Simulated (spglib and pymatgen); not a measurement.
Space group P-3m1 (No. 164); a = 3.779 Å, b = 3.779 Å, c = 5.942 Å, α = 90.00°, β = 90.00°, γ = 120.00°

```tsv
atom	site	symmetry	x	y	z
Sm	2d	3m.	0.3333	0.6667	0.2484
O	2d	3m.	0.6667	0.3333	0.3546
O	1a	-3m.	0.0000	0.0000	0.0000
```

Q: Generate every atomic position in the conventional cell.

A: 5 atoms, in fractional coordinates:

| atom | x | y | z |
|---|---|---|---|
| Sm | 0.3333 | 0.6667 | 0.2484 |
| Sm | 0.6667 | 0.3333 | 0.7516 |
| O | 0.3333 | 0.6667 | 0.6454 |
| O | 0.6667 | 0.3333 | 0.3546 |
| O | 0.0000 | 0.0000 | 0.0000 |

Coordinates from mp-10733 of the Materials Project (computed, not measured). By spglib and pymatgen, symprec 0.01 Å.
